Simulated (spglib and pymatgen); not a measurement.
# SmSbRh structure problem

An unreduced description of a crystal follows.

```
CELL_PARAMETERS angstrom
      0.00000     0.00000     7.84611
     -7.32338     4.59575     0.00000
     -7.32338     0.00000     7.84611
ATOMIC_POSITIONS crystal
  Rh 0.11705 0.16829 0.94223
  Rh 0.22921 0.66829 0.33007
  Rh 0.39423 0.66829 0.83007
  Rh 0.28207 0.16829 0.44223
  Sb 0.60529 0.66829 0.94599
  Sb 0.72497 0.16829 0.32631
  Sb 0.78631 0.66829 0.44599
  Sb 0.90599 0.16829 0.82631
  Sm 0.29293 0.16829 0.14839
  Sm 0.69387 0.16829 0.64839
  Sm 0.81741 0.66829 0.12391
  Sm 0.21835 0.66829 0.62391
```

Q: Determine the space group and list the independent atoms.

A: Orthorhombic, point group mmm, Pearson symbol oP12; the primitive cell holds 12 atoms. Sites, in one of the equivalent choices of origin:

Space group Pnma (No. 62); a = 7.323 Å, b = 4.596 Å, c = 7.846 Å, α = β = γ = 90.00°

```csv
atom,site,symmetry,x,y,z
Sm,4c,.m.,0.0122,0.2500,0.7005
Sb,4c,.m.,0.1902,0.2500,0.0905
Rh,4c,.m.,0.3061,0.2500,0.4175
```

The structure is the DFT-relaxed one (GGA, GGA+U or r2SCAN) of Materials Project entry mp-1208896. By spglib and pymatgen, symprec 0.01 Å.
